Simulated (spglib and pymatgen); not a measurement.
Space group Cmcm (No. 63); a = 3.031 Å, b = 10.016 Å, c = 7.747 Å, α = 90.00°, β = 90.00°, γ = 90.00°

```json
[
 {"atom": "V", "site": "4c", "symmetry": "m2m", "x": "0.0000", "y": "0.0352", "z": "0.7500"},
 {"atom": "V", "site": "8f", "symmetry": "m..", "x": "0.0000", "y": "0.6277", "z": "0.0458"},
 {"atom": "Ge", "site": "4c", "symmetry": "m2m", "x": "0.0000", "y": "0.2582", "z": "0.2500"},
 {"atom": "N", "site": "4a", "symmetry": "2/m..", "x": "0.0000", "y": "0.0000", "z": "0.0000"}
]
```

Q: List the spots of the zero-order Laue zone for the beam along [111].

A: one of each Friedel pair, out to 0.98 1/Å (kinematic intensities, thin crystal, no double diffraction; above 0.5 % of the strongest):

| hkl | g (1/Å) | d (Å) | I (%) |
|---|---|---|---|
| 0 2 -2 | 0.326 | 3.064 | 13 |
| 1 1 -2 | 0.431 | 2.322 | 100 |
| 1 -3 2 | 0.515 | 1.942 | 13 |
| 0 4 -4 | 0.653 | 1.532 | 26 |
| 1 3 -4 | 0.682 | 1.466 | 53 |
| 1 -5 4 | 0.790 | 1.265 | 12 |
| 2 -4 2 | 0.813 | 1.229 | 82 |
| 0 6 -6 | 0.979 | 1.021 | 8.3 |

The structure is the DFT-relaxed one (GGA, GGA+U or r2SCAN) of Materials Project entry mp-1079695. (spglib and pymatgen; tolerance 0.01 Å.)
